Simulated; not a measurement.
# (KCl)1(SrS)2 [001] superlattice, started as rocksalt type: phonons and vibrational spectra, part 3 of 3

How does (KCl)1(SrS)2 [001] superlattice, started as rocksalt type vibrate, and is this structure a minimum?

DFT PBEsol, scalar-relativistic, plane waves, PAW.

So far. Step 3 (Tight relaxation): The largest force component left is 0.35 meV/Å and the pressure is 0.000 GPa, within the tolerances set. The cell now holds 27.43 Å³/atom. The relaxed cell has a = 4.241, c = 18.303 Å (conventional setting).

The structure was built from a prototype and need not be the compound's stable phase.

### 4. Zone-centre response

The zone centre is the only wavevector solved here; it holds the modes that light can see, as far as symmetry allows. The response to a homogeneous field gives the Born charges and the dielectric tensor, and its change with displacement the Raman tensors.

input.yaml

```yaml
crystal:
  lattice:
    - [2.9988910641, 2.9988910641, 0.0]
    - [-2.9988910641, 2.9988910641, 0.0]
    - [2.9988910641, 0.0, 9.1516395634]
  atoms:
    - { symbol: Cl, position: [0.5, 0.5, 0.0] }
    - { symbol: K, position: [0.0, 0.0, 0.0] }
    - { symbol: S, position: [0.8302933973, 0.1697066027, 0.3394132054] }
    - { symbol: S, position: [0.1697066027, 0.8302933973, 0.6605867946] }
    - { symbol: Sr, position: [0.33026525, 0.66973475, 0.3394695001] }
    - { symbol: Sr, position: [0.66973475, 0.33026525, 0.6605304999] }
kpoints:
  mp_grid: { grid: [8, 8, 8] }
hamiltonian:
  xc: pbesol
scf:
  occupations: { method: fixed }
output:
  eigenvalues: true
phonons:
  method: dfpt
  dielectric: true
  rigid_motions: translations
  raman: true
```

Run with:

```
$ dft run input.yaml --threads 8 --pin off --max-ram 14336MiB --backend cpu --events-out ev --progress --plain --runs-dir out
```

Numbers of over 12 decimals in the logs are rounded to 6 here.

The log of the run:

```text
Warning: crystal.symmetry: narrowed to the stabiliser of the run's FFT grids — unitary ops 16 → 4. A phonons.method: dfpt run fills in the rows of the dynamical matrix that it does not solve by its symmetry operations, which is exact only for operations that map its FFT grids onto themselves: filled in by any other, the frequencies could depend on the order in which like atoms are typed, or, by more than the grids' own error, on where the crystal sits among the grids' points. Excluded: 12 operations. The run can therefore solve more perturbations, solve them on more k-points, or both, and cost more. [rest of the remark cut]
[...]
Crystal: 6 atoms, lattice volume = 164.608 Å³
Basis set: ecut = 420 eV, 3199 PW (Γ), exchange–correlation on 60×60×144 points (8 copies of the dense FFT grid, shifted against one another)
Bands: 30, of which v1, the nominal top of the filled ones, is band 24 counted from 1 (23 counted from 0)
Symmetry: 16 space group operations
k-points: 260 of 512 (irreducible under 1 space group operation, time reversal used)
[...]
SCF iter   1: F=—  HF=-11343.452504 eV  |F-HF|=—  |Δ(HF+E_count)|=         —  Δρ=4.27e-3  dr2=5.46e-2  ethr=1.77e-3  ⟨swp⟩=6.2  Hψ=36230  notcnv=0  defer=956
[...]
SCF iter   9: F=-11343.438167 eV  HF=-11343.438167 eV  |F-HF|=3.09e-11  |Δ(HF+E_count)|=  1.02e-10  Δρ=1.40e-7  dr2=5.54e-11  ethr=1.00e-12  ⟨swp⟩=19.5  Hψ=69189  notcnv=0
SCF 1 converged in 9 iterations: F = -11343.438167 eV  dr2 = 5.54e-11
[...]
NSCF: frozen V_eff on 3 k-points
DFPT response loops at Γ: preconditioner auto → Resta (q_TF=auto, 2.222 Å⁻¹)  ε∞=4.8 (no band partly filled); β = 1.00, the filter's whole step (`scf.mixing.beta` (0.50) is not read by the response loops at its default; to damp them type it under 1.00, their step now; it binds the ground state too); Broyden in place of MSR1
── the response to a field inside a basis, on 10×10×8 k-points: an SCF that follows is theirs, and a resumed run solves both again ──
Bands: 25, of which v1, the nominal top of the filled ones, is band 24 counted from 1 (23 counted from 0)
k-points: 220 of 800 (irreducible under 4 space group operations)
[...]
Eigensolver: Dense (220 Hₖ)
SCF iter   1: F=—  HF=-11343.418770 eV  |F-HF|=—  |Δ(HF+E_count)|=         —  Δρ=1.10e-4  dr2=3.99e-6  ethr=1.00e-1
[...]
SCF iter   5: F=-11343.418775 eV  HF=-11343.418775 eV  |F-HF|=6.91e-11  |Δ(HF+E_count)|=   1.57e-9  Δρ=1.97e-7  dr2=7.94e-11  ethr=4.01e-12
SCF 1 converged in 5 iterations: F = -11343.418775 eV  dr2 = 7.94e-11
[...]
SCF converged after 9 iterations
Free energy (F): -11343.438167 eV
[...]
Internal energy: -11343.438167 eV  (E = F + TS)
E sigma→0 (E₀):  -11343.438167 eV
Fermi energy:    5.025648 eV
[...]
--- Band table (eV; the first three rows and the last of 260) ---
  k-point 0: bands = [... 20 lower, 4.7373, 4.7373, 5.0256, 5.0256, 7.7193, 8.3947, 8.5001, 9.8189, ... 2 higher]
  k-point 1: bands = [... 20 lower, 4.7398, 4.7398, 5.0207, 5.0207, 7.7059, 8.4964, 8.5333, 9.8675, ... 2 higher]
  k-point 2: bands = [... 20 lower, 4.7461, 4.7461, 5.0085, 5.0085, 7.6766, 8.6143, 8.7531, 9.9230, ... 2 higher]
  k-point 259: bands = [... 20 lower, 4.2680, 4.3122, 4.4123, 4.5250, 7.8338, 8.4601, 9.4805, 10.9413, ... 2 higher]
--- Phonons (Γ-DFPT): 12 representative perturbations + reference, on 260 of 512 k-points (Σ response iterations 36) ---
  ASR residual: 2.725e-4 → 0.000e0 eV/Å²; symmetrization residual: 6.304e-6 eV/Å²
  The last average, over the group as it would stand without the narrowing to the FFT grids, took up to 2.240e-6 eV/Å² of the zone centre's force constants
  ASR residual per site (eV/Å²): 2.73e-4 7.72e-5 3.95e-5 3.95e-5 4.11e-5 4.11e-5
  Γ frequencies (cm⁻¹): 0.00 0.00 0.00 61.90 61.90 73.27 73.27 114.66 135.20 150.44 175.91 175.91 182.25 182.25 191.26 191.26 212.19 214.05
  ε∞ (high-frequency dielectric tensor):
        4.056188    -0.000000     0.000000
       -0.000000     4.056188     0.000000
        0.000000     0.000000     3.656259
  ε⁰ (static dielectric tensor: ions relaxed, cell fixed):
        9.579245    -0.000000    -0.000000
       -0.000000     9.579245    -0.000000
       -0.000000    -0.000000     9.609610
  ε⁰ − ε∞ (ionic part):
        5.523057     0.000000    -0.000000
        0.000000     5.523057    -0.000000
       -0.000000    -0.000000     5.953351
  softest optical mode at Γ: 61.90 cm⁻¹; the repairs (sum rule, projections) moved no ω² at Γ by more than (1.86 cm⁻¹)²
  Born effective charges Z* (e; rows j = field, columns β = displacement):
    site 0:
        -1.06381    0.00000    0.00000
        -0.00000   -1.06381    0.00000
         0.00000   -0.00000   -1.79691
    site 1:
         1.07224   -0.00000    0.00000
         0.00000    1.07224    0.00000
         0.00000   -0.00000    1.32239
    site 2:
        -2.45563   -0.00000    0.00000
        -0.00000   -2.45563    0.00000
        -0.00000   -0.00000   -1.78502
    site 3:
        -2.45563    0.00000   -0.00000
        -0.00000   -2.45563    0.00000
         0.00000   -0.00000   -1.78502
    site 4:
         2.45142   -0.00000    0.00000
         0.00000    2.45142    0.00000
         0.00000    0.00000    2.02228
    site 5:
         2.45142   -0.00000   -0.00000
         0.00000    2.45142   -0.00000
        -0.00000    0.00000    2.02228
  Z* charge neutrality: 6.703e-3 e pre-enforcement
  solved inside a basis spanned on kpoints, on 10×10×8 k-points: ε∞ is read to err by 1.2e-2, Z* by 1.2e-2 e (field_mesh: kpoints solves on kpoints); Z* is corrected for what the basis lacks
  Raman tensors (in the event stream and the table raman_tensors.tsv): an entry may err by 5.3e-2 Å², one of the second-order susceptibility by 2.0e-19 pm/V (basis, points and sum rule); their sum over the sites missed zero by 4.441e-16 Å² ahead of its enforcement
  optical modes at Γ without the LO–TO term, one row a degenerate level:
      ω (cm⁻¹)  modes    IR ((D/Å)²/amu)  static Raman (Å⁴/amu)  depolarisation
         61.90      2             0.0026                 0.0000               —
         73.27      2             0.0000                 0.0894           0.750
        114.66      1             4.0591                 0.0000               —
        135.20      1             0.0000                12.1109           0.004
        150.44      1             1.0666                 0.0000               —
        175.91      2            25.5092                 0.0000               —
        182.25      2             0.0000                 0.0998           0.750
        191.26      2             1.0046                 0.0000               —
        212.19      1             0.0000                 1.8531           0.058
        214.05      1             4.7469                 0.0000               —
  optical modes at Γ + LO–TO along q̂ = [1.0000, 0.0000, 0.0000]:
      ω (cm⁻¹)  modes    IR ((D/Å)²/amu)  static Raman (Å⁴/amu)  depolarisation
         61.90      1             0.0013                 0.0000               —
         61.91      1             0.0002                 0.0000               —
         73.27      2             0.0000                 0.0894           0.750
        114.66      1             4.0591                 0.0000               —
        135.20      1             0.0000                12.1109           0.004
        150.44      1             1.0666                 0.0000               —
        175.91      1            12.7546                 0.0000               —
        182.25      2             0.0000                 0.0998           0.750
        190.62      1             0.0111                 0.0000               —
        191.26      1             0.5023                 0.0000               —
        212.19      1             0.0000                 1.8531           0.058
        214.05      1             4.7469                 0.0000               —
        271.18      1            13.2469                 0.0000               —
  optical modes at Γ + LO–TO along q̂ = [0.0000, 1.0000, 0.0000]:
      ω (cm⁻¹)  modes    IR ((D/Å)²/amu)  static Raman (Å⁴/amu)  depolarisation
         61.90      1             0.0013                 0.0000               —
         61.91      1             0.0002                 0.0000               —
         73.27      2             0.0000                 0.0894           0.750
        114.66      1             4.0591                 0.0000               —
        135.20      1             0.0000                12.1109           0.004
        150.44      1             1.0666                 0.0000               —
        175.91      1            12.7546                 0.0000               —
        182.25      2             0.0000                 0.0998           0.750
        190.62      1             0.0111                 0.0000               —
        191.26      1             0.5023                 0.0000               —
        212.19      1             0.0000                 1.8531           0.058
        214.05      1             4.7469                 0.0000               —
        271.18      1            13.2469                 0.0000               —
  optical modes at Γ + LO–TO along q̂ = [0.0000, 0.0000, 1.0000]:
      ω (cm⁻¹)  modes    IR ((D/Å)²/amu)  static Raman (Å⁴/amu)  depolarisation
         61.90      2             0.0026                 0.0000               —
         73.27      2             0.0000                 0.0894           0.750
        135.20      1             0.0000                12.1109           0.004
        136.79      1             0.3846                 0.0000               —
        164.41      1             0.8885                 0.0000               —
        175.91      2            25.5092                 0.0000               —
        182.25      2             0.0000                 0.0998           0.750
        191.26      2             1.0046                 0.0000               —
        212.19      1             0.0000                 1.8531           0.058
        266.16      1             8.5995                 0.0000               —
```

Run time: 36 min. Hardware: 8 threads of Arm Neoverse N1, shared host; peak memory 5.5 GiB.

This step gave:

```yaml
sum_rule_residual_before_enforcement: 2.73e-4 eV/Å²
miss_of_the_charge_sum_rule: 0.006703 e
estimated_error_of_the_dielectric_tensor: 0.01226
estimated_error_of_the_born_charges: 0.01234 e
point_group: 4/mmm
highest_optical_mode_at_the_zone_centre_no_lo_to_term: 214.1 cm⁻¹
lowest_optical_zone_centre_mode: 61.9 cm⁻¹
mean_high_frequency_dielectric_constant: 3.923
largest_born_charge_third_of_the_trace: 2.308 e
mean_static_dielectric_constant: 9.589
top_of_the_zone_centre_spectrum_with_the_field: 271.2 cm⁻¹
```

Without the LO-TO term. Patterns of degenerate modes are one choice out of their space. The modes at Γ (shares of kinetic energy by element, %):

```
mode  frequency (cm⁻¹)  symmetry  Cl %  K %  S %  Sr %
   1               0.0  acoustic    11   12   20    56
   2               0.0  acoustic    11   12   20    56
   3               0.0  acoustic    11   12   20    56
   4              61.9        Eu    35   41    6    18
   5              61.9        Eu    35   41    6    18
   6              73.3        Eg     0    0   20    80
   7              73.3        Eg     0    0   20    80
   8             114.7       A2u    77    1    0    22
   9             135.2       A1g     0    0    0   100
  10             150.4       A2u     5   86    1     8
  11             175.9        Eu     1    1   72    26
  12             175.9        Eu     1    1   72    26
  13             182.2        Eg     0    0   80    20
  14             182.2        Eg     0    0   80    20
  15             191.3        Eu    53   45    1     0
  16             191.3        Eu    53   45    1     0
  17             212.2       A1g     0    0  100     0
  18             214.1       A2u     7    1   79    14
```

Displacements in mode 4 (61.9 cm⁻¹), the largest set to 1:
```
Cl1 -0.25  0.97  0.00
K2  -0.26  1.00  0.00
S3   0.08 -0.29  0.00
S4   0.08 -0.29  0.00
Sr5  0.08 -0.31  0.00
Sr6  0.08 -0.31  0.00
```

Displacements in mode 18 (214.1 cm⁻¹), the largest set to 1:
```
Cl1  0.00  0.00 -0.39
K2   0.00  0.00 -0.15
S3   0.00  0.00  1.00
S4   0.00  0.00  1.00
Sr5  0.00  0.00 -0.25
Sr6  0.00  0.00 -0.25
```

Optical modes at the zone centre, without and with the macroscopic field of the longitudinal modes; each column is sorted by frequency, so a row need not hold one and the same mode. Modes with and without the field, by row:

| rank among optical modes | no field (cm⁻¹) | q along (1, 0, 0) (cm⁻¹) | q along (0, 0, 1) (cm⁻¹) |
| --- | --- | --- | --- |
| 1 | 61.9 | 61.9 | 61.9 |
| 2 | 61.9 | 61.9 | 61.9 |
| 3 | 73.3 | 73.3 | 73.3 |
| 4 | 73.3 | 73.3 | 73.3 |
| 5 | 114.7 | 114.7 | 135.2 |
| 6 | 135.2 | 135.2 | 136.8 |
| 7 | 150.4 | 150.4 | 164.4 |
| 8 | 175.9 | 175.9 | 175.9 |
| 9 | 175.9 | 182.2 | 175.9 |
| 10 | 182.2 | 182.2 | 182.2 |
| 11 | 182.2 | 190.6 | 182.2 |
| 12 | 191.3 | 191.3 | 191.3 |
| 13 | 191.3 | 212.2 | 191.3 |
| 14 | 212.2 | 214.1 | 212.2 |
| 15 | 214.1 | 271.2 | 266.2 |

Born charge (rows field, columns displacement) (e), principal values of the symmetric part by kind of site:

| atom | atoms with these values | low | middle | high | mean |
| --- | --- | --- | --- | --- | --- |
| Cl1 | 1 | -1.80 | -1.06 | -1.06 | -1.31 |
| K2 | 1 | 1.07 | 1.07 | 1.32 | 1.16 |
| S3 | 2 | -2.46 | -2.46 | -1.78 | -2.23 |
| Sr5 | 2 | 2.02 | 2.45 | 2.45 | 2.31 |

In full for S3:

```
-2.46  0.00  0.00
 0.00 -2.46  0.00
 0.00  0.00 -1.78
```

High-frequency dielectric tensor:

```
4.06 0.00 0.00
0.00 4.06 0.00
0.00 0.00 3.66
```

Static dielectric tensor (ions relaxed, fixed cell):

```
9.58 0.00 0.00
0.00 9.58 0.00
0.00 0.00 9.61
```

Transverse modes. Infrared lines, with heights relative to the strongest:

```csv
position (cm⁻¹),label,relative intensity
62,Eu,0.0
73,Eg,0.0
115,A2u,16
135,A1g,0.0
150,A2u,4.2
176,Eu,100
182,Eg,0.0
191,Eu,3.9
212,A1g,0.0
214,A2u,19
```

Activity x (w_L - w)^4 (n + 1)/w, 532 nm, 300 K; modes without the macroscopic field alone. Raman lines, with heights relative to the strongest:

```
position (cm⁻¹)  label  relative intensity
             62     Eu                 0.0
             73     Eg                 2.2
            115    A2u                 0.0
            135    A1g                 100
            150    A2u                 0.0
            176     Eu                 0.0
            182     Eg                 0.5
            191     Eu                 0.0
            212    A1g                 7.2
            214    A2u                 0.0
```

Before it was imposed, the acoustic sum rule was missed by 2.7e-4 eV/Å² and the charge sum rule by 0.0067 e. Small misses are needed for a sound result but don't prove that mesh and cutoff are converged. The lowest optical mode is real, 61.9 cm⁻¹.

### 5. Isotope substitution, element Cl, natural mass 35.45 amu

An isotope changes the mass and not the force constants, so no new electronic calculation is needed; the shifts show which modes move this element.

The same force constants with the mass of Cl changed from 35.450 to 36.966 u (phonopy, no LO-TO term). Both lists are sorted by frequency; levels can cross, so a row need not hold one and the same mode. Modes under 3 cm⁻¹ are left out. Isotope shifts, by row:

```csv
q,rank,natural mass (cm⁻¹),changed mass (cm⁻¹)
0 0 0,4,61.9,61.44
0 0 0,5,61.9,61.44
0 0 0,6,73.27,73.27
0 0 0,7,73.27,73.27
0 0 0,8,114.7,112.8
0 0 0,9,135.2,135.2
0 0 0,10,150.4,150.3
0 0 0,11,175.9,175.9
0 0 0,12,175.9,175.9
0 0 0,13,182.2,182.2
0 0 0,14,182.2,182.2
0 0 0,15,191.3,189.2
0 0 0,16,191.3,189.2
0 0 0,17,212.2,212.2
0 0 0,18,214.1,213.8
```

A mode of this element alone would shift by -2.07 %. The highest zone-centre frequency without the field goes from 214.1 to 213.8 cm⁻¹ (-0.1 %). The product of the frequency ratios over all optical modes at Γ is 0.946; the product rule, (m/m′)^(3k/2) (M′/M)^(3/2) with k = 1 such atoms and M the mass of the cell, gives 0.946.

### 6. Isotope substitution, element K, natural mass 39.0983 amu

The same for K, from 39.10 to 40.96 u.

A mode of this element alone would shift by -2.30 %. The highest zone-centre frequency without the field goes from 214.1 to 214.0 cm⁻¹ (-0.0 %). The product of the frequency ratios over all optical modes at Γ is 0.941; the product rule, (m/m′)^(3k/2) (M′/M)^(3/2) with k = 1 such atoms and M the mass of the cell, gives 0.941.

### 7. Another isotope, element S, natural mass 32.06 amu

The same for S, from 32.06 to 33.97 u.

The same force constants with the mass of S changed from 32.060 to 33.968 u (phonopy, no LO-TO term). Both lists are sorted by frequency; levels can cross, so a row need not hold one and the same mode. Modes under 3 cm⁻¹ are left out. Isotope shifts, by row:

```
    q  rank  natural mass (cm⁻¹)  changed mass (cm⁻¹)
0 0 0     4                 61.9                61.79
0 0 0     5                 61.9                61.79
0 0 0     6                73.27                72.83
0 0 0     7                73.27                72.83
0 0 0     8                114.7                114.7
0 0 0     9                135.2                135.2
0 0 0    10                150.4                150.4
0 0 0    11                175.9                172.3
0 0 0    12                175.9                172.3
0 0 0    13                182.2                178.1
0 0 0    14                182.2                178.1
0 0 0    15                191.3                191.2
0 0 0    16                191.3                191.2
0 0 0    17                212.2                206.2
0 0 0    18                214.1                209.3
```

A mode of this element alone would shift by -2.85 %. The highest zone-centre frequency without the field goes from 214.1 to 209.3 cm⁻¹ (-2.2 %). The product of the frequency ratios over all optical modes at Γ is 0.856; the product rule, (m/m′)^(3k/2) (M′/M)^(3/2) with k = 2 such atoms and M the mass of the cell, gives 0.856.

### 8. Isotope substitution, element Sr, natural mass 87.62 amu

The same for Sr, from 87.62 to 85.91 u.

The same force constants with the mass of Sr changed from 87.620 to 85.909 u (phonopy, no LO-TO term). Both lists are sorted by frequency; levels can cross, so a row need not hold one and the same mode. Modes under 3 cm⁻¹ are left out. Isotope shifts, by row:

| q | rank | natural mass (cm⁻¹) | changed mass (cm⁻¹) |
| --- | --- | --- | --- |
| 0 0 0 | 4 | 61.9 | 62.01 |
| 0 0 0 | 5 | 61.9 | 62.01 |
| 0 0 0 | 6 | 73.27 | 73.85 |
| 0 0 0 | 7 | 73.27 | 73.85 |
| 0 0 0 | 8 | 114.7 | 114.9 |
| 0 0 0 | 9 | 135.2 | 136.5 |
| 0 0 0 | 10 | 150.4 | 150.6 |
| 0 0 0 | 11 | 175.9 | 176.4 |
| 0 0 0 | 12 | 175.9 | 176.4 |
| 0 0 0 | 13 | 182.2 | 182.6 |
| 0 0 0 | 14 | 182.2 | 182.6 |
| 0 0 0 | 15 | 191.3 | 191.3 |
| 0 0 0 | 16 | 191.3 | 191.3 |
| 0 0 0 | 17 | 212.2 | 212.2 |
| 0 0 0 | 18 | 214.1 | 214.3 |

A mode of this element alone would shift by +0.99 %. The highest zone-centre frequency without the field goes from 214.1 to 214.3 cm⁻¹ (+0.1 %). The product of the frequency ratios over all optical modes at Γ is 1.044; the product rule, (m/m′)^(3k/2) (M′/M)^(3/2) with k = 2 such atoms and M the mass of the cell, gives 1.044.

### 9. Results

```
space group after relaxation (within 0.01 Å)            : I4/mmm
volume per atom                                         : 27.4 Å³
gap on the k-mesh                                       : 2.61 eV
highest optical mode at the zone centre (no LO-TO term) : 214 cm⁻¹
top of the zone-centre spectrum with the field          : 271 cm⁻¹
lowest optical zone-centre mode                         : 61.9 cm⁻¹
mean high-frequency dielectric constant                 : 3.92
mean static dielectric constant                         : 9.59
largest Born charge (third of the trace)                : 2.31 e
imaginary modes at Γ (the only wavevector solved)       : none
```

What this shows: The structure is stable against zone-centre distortions, since no mode there is imaginary; other wavevectors were not solved, so zone-boundary instabilities are untested. Without the field, the optical modes at Γ span 62 to 214 cm⁻¹. No dispersion was computed. The highest mode in this list at Γ, 214.1 cm⁻¹, is mostly motion of S (79 % of the kinetic energy). With the macroscopic field of the longitudinal modes the top of the zone-centre spectrum lies at 271 cm⁻¹, against 214 cm⁻¹ without it. Lattice motion raises the mean dielectric constant from 3.923 to 9.589. The strongest infrared line is at 176 cm⁻¹. Averaged over orientations, the strongest Raman line at 532 nm and 300 K is at 135 cm⁻¹. The starting cell was built on a prototype and not taken from a measurement, so the phase need not exist. These are harmonic frequencies at zero temperature: anharmonic shifts, linewidths and thermal expansion are left out.

[Logs are printed without paths, hosts, clocks, repeated set-up lines and the standing remarks that a program may print on its own settings, such as how far it seeks lower states.]

[Hosts, paths, dates, database ids (printed as entryN), source tags and the programs' standing remarks are cut or masked in the printed files.]
